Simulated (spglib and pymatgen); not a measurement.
Sr(BiPd)₂ structure problem

Space group P4/nmm, origin choice 1 (No. 129); a = 4.8397 Å, b = 4.8397 Å, c = 10.9368 Å, α = 90.00°, β = 90.00°, γ = 90.00°

```csv
atom,site,symmetry,x,y,z
Sr,2c,4mm,0.0000,0.5000,0.2345
Bi,2b,-4m2,0.5000,0.5000,0.5000
Bi,2c,4mm,0.5000,0.0000,0.1243
Pd,2a,-4m2,0.0000,0.0000,0.0000
Pd,2c,4mm,0.5000,0.0000,0.3709
```

Question: Which lines does a powder of this crystal give with Cu Kα radiation (λ = 1.54184 Å)?

Answer: Simulated powder pattern, Cu Kα, λ = 1.54184 Å (kinematic, ideal powder, no thermal factors, no anomalous dispersion; the 30 strongest lines at most, above 1 %, up to 2θ = 90°):

```tsv
2θ (°)	d (Å)	I/Imax (%)	hkl
16.21	5.468	35	(002)
20.06	4.426	32	(101)
24.42	3.646	8.5	(003)
24.56	3.624	6.2	(102)
27.31	3.266	24	(111)
30.70	2.912	56	(103)
30.82	2.901	100	(112)
37.15	2.420	95	(200)
40.78	2.213	14	(202)
42.31	2.136	77	(114)
42.58	2.123	9.5	(211)
44.96	2.016	7.7	(203)
45.51	1.993	20	(105)
48.94	1.861	31	(213)
53.56	1.711	33	(220)
56.34	1.633	5.7	(222)
57.26	1.609	15	(116)
60.14	1.539	17	(215)
61.14	1.516	6.3	(311)
63.01	1.475	7.2	(303)
63.08	1.474	26	(312)
68.65	1.367	7.3	(008)
70.52	1.335	34	(314)
75.47	1.260	8.6	(323)
79.16	1.210	11	(400)
80.73	1.190	19	(208)
82.25	1.172	11	(316)
84.73	1.144	6.6	(325)
87.26	1.117	6.1	(413)
87.32	1.117	5.5	(332)
```

Coordinates from mp-1078567 of the Materials Project (computed, not measured). Worked out with spglib and pymatgen to 0.01 Å.
